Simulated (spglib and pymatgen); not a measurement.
Space group Fm-3m (No. 225); a = 8.355 Å, b = 8.355 Å, c = 8.355 Å, α = 90.00°, β = 90.00°, γ = 90.00°

| atom | site | symmetry | x | y | z |
|---|---|---|---|---|---|
| Sr | 8c | -43m | 0.2500 | 0.2500 | 0.2500 |
| Cd | 4b | m-3m | 0.5000 | 0.5000 | 0.5000 |
| W | 4a | m-3m | 0.0000 | 0.0000 | 0.0000 |
| O | 24e | 4m.m | 0.0000 | 0.0000 | 0.2324 |

**Question.** How many optical modes are there at Γ, of which symmetry, and which show in IR and Raman spectra?

**Answer.** Point group m-3m, 10 atoms in the primitive cell, 30 modes. Γ = A1g + Eg + T1g + 2T2g + 5T1u + T2u. Acoustic: T1u. IR active: 4T1u. Raman active: A1g + Eg + 2T2g. Silent: T1g + T2u. (Labels as in phonopy's character tables, standard setting.)

The structure is the DFT-relaxed one (GGA, GGA+U or r2SCAN) of Materials Project entry mp-18903. (spglib and pymatgen; tolerance 0.01 Å.)
